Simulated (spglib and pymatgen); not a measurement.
Simulated powder pattern, Cu Kα1, λ = 1.54056 Å (kinematic, ideal powder, no thermal factors, no anomalous dispersion; the 14 strongest lines at most, above 1 %, up to 2θ = 90°):

| 2θ (°) | I/Imax (%) |
|---|---|
| 8.25 | 100 |
| 31.60 | 15 |
| 31.97 | 15 |
| 31.99 | 17 |
| 32.14 | 53 |
| 35.03 | 19 |
| 35.11 | 18 |
| 36.09 | 15 |
| 36.73 | 17 |
| 36.75 | 34 |
| 37.46 | 17 |
| 37.79 | 11 |
| 38.71 | 26 |
| 49.61 | 22 |

Question: Pick the candidate that matches the pattern.
(A) HfTeSe4, P2/m (No. 10), a = 6.6269 Å, b = 3.8668 Å, c = 6.8487 Å, α = γ = 90.00°, β = 90.37°
(B) Fe2TeO5, P2₁/c (No. 14), a = 7.7770 Å, b = 5.0421 Å, c = 10.9544 Å, α = γ = 90.00°, β = 102.99°
(C) Hf5FeTe3, Pnma (No. 62), a = 18.0106 Å, b = 3.6723 Å, c = 13.3154 Å, α = β = γ = 90.00°
(D) Hf3TaFe8, P3m1 (No. 156), a = b = 4.9435 Å, c = 8.0626 Å, α = β = 90.00°, γ = 120.00°

Answer: C, Hf5FeTe3, Pnma (No. 62), a = 18.0106 Å, b = 3.6723 Å, c = 13.3154 Å, α = β = γ = 90.00°

Other candidates: HfTeSe4, DFT-relaxed, Materials Project mp-989651; Fe2TeO5, DFT-relaxed, Materials Project mp-560112; Hf3TaFe8, DFT-relaxed, Materials Project mp-1224446.

Structure: Materials Project mp-29068, relaxed with DFT. Analysis: spglib and pymatgen, 0.01 Å.
